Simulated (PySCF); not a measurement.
Gas-phase reaction: 2 Cl₂ + 2 CH₃ → 2 CH₂Cl₂ + H₂

Energies from PySCF, thermal terms from the rigid-rotor harmonic-oscillator model, ideal gas at 1 bar. Table values come from the NASA 1993 polynomials. † marks an energy on the PBE0/def2-TZVP geometry and frequencies. MP2 and CCSD(T) freeze the core. Open shells (unrestricted): CH₃ (multiplicity 2); the rest are closed-shell singlets. MP2 isn't extrapolated to the basis-set limit; its ΔH°(298 K) is -517.4 kJ in def2-SVP and -518.2 kJ in def2-TZVPP. CCSD(T) isn't extrapolated to the basis-set limit; its ΔH°(298 K) is -481.0 kJ in def2-SVP and -480.4 kJ in def2-TZVPP. The harmonic model lacks anharmonicity and excited electronic states, which grow with temperature; levels with a mode under 35 cm⁻¹ are left out.

| level | ΔH°(298 K), kJ | minus table | ΔG°(1200 K), kJ |
|---|---|---|---|
| table | -484.6 | - | -288.7 |
| CCSD(T)/def2-SVP† | -481.0 | 3.6 | -282.3 |
| CCSD(T)/def2-TZVPP† | -480.4 | 4.2 | -281.7 |
| MP2/def2-TZVPP† | -518.2 | -33.6 | -319.5 |
| PBE0/def2-QZVP† | -465.9 | 18.7 | -267.2 |
| r2SCAN/def2-TZVP† | -455.4 | 29.2 | -256.6 |
| LDA/def2-TZVP† | -561.7 | -77.1 | -363.0 |
| ωB97M-V/def2-TZVP† | -485.6 | -1.0 | -286.9 |
